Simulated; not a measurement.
Mean bond length (Å) of eight boron compounds: PBE-D3(BJ) beside PBE0-D3(BJ), computed with an electronic-structure code for isolated molecules in the bases named; differences from unrounded values. The eight are the first of their class met in an unordered collection, after screening for sound electronic states; none was chosen by its value. Each level has its own optimised geometry.

| molecule | basis | PBE0-D3(BJ) | PBE-D3(BJ) | difference |
|---|---|---|---|---|
| C2H3BF2O, SMILES FB(/C=C/F)O | def2-SVP | 1.256 | [?] | [?] |
| C4H6BF, SMILES C#CB(F)CC | def2-SVP | 1.251 | 1.260 | 0.008 |
| C2H4BFO2, SMILES FB1COCO1 | def2-SVP | 1.290 | [?] | [?] |
| C₂H₃BO₃, SMILES O=C1COB1O | def2-SVP | 1.299 | 1.311 | 0.012 |
| C₂H₇BN₂O, SMILES OB(/N=C/C)N | def2-SVP | 1.199 | [?] | [?] |
| C3H3BF2O, SMILES FB(F)C1=CCO1 | def2-SVP | 1.315 | 1.327 | 0.011 |
| C2H4BFO2, SMILES O[C@@H]1COB1F | def2-SVP | 1.293 | 1.305 | 0.012 |
| C4H5BF2, SMILES FB1[C@@H](CC1=C)F | def2-SVP | 1.313 | 1.323 | 0.010 |

Question: Complete the blanks. (An estimate is asked for; the answer gives what the named calculation found.)

Answer: 
- C2H3BF2O, SMILES FB(/C=C/F)O, PBE-D3(BJ): 1.266
- C2H3BF2O, SMILES FB(/C=C/F)O, difference: 0.011
- C₂H₇BN₂O, SMILES OB(/N=C/C)N, PBE-D3(BJ): 1.209
- C₂H₇BN₂O, SMILES OB(/N=C/C)N, difference: 0.009
- C2H4BFO2, SMILES FB1COCO1, PBE-D3(BJ): 1.302
- C2H4BFO2, SMILES FB1COCO1, difference: 0.012

PBE-D3(BJ) lies below PBE0-D3(BJ) in 0 and above it in 8 of the eight; the mean signed difference is 0.011 and the largest 0.012 Å.
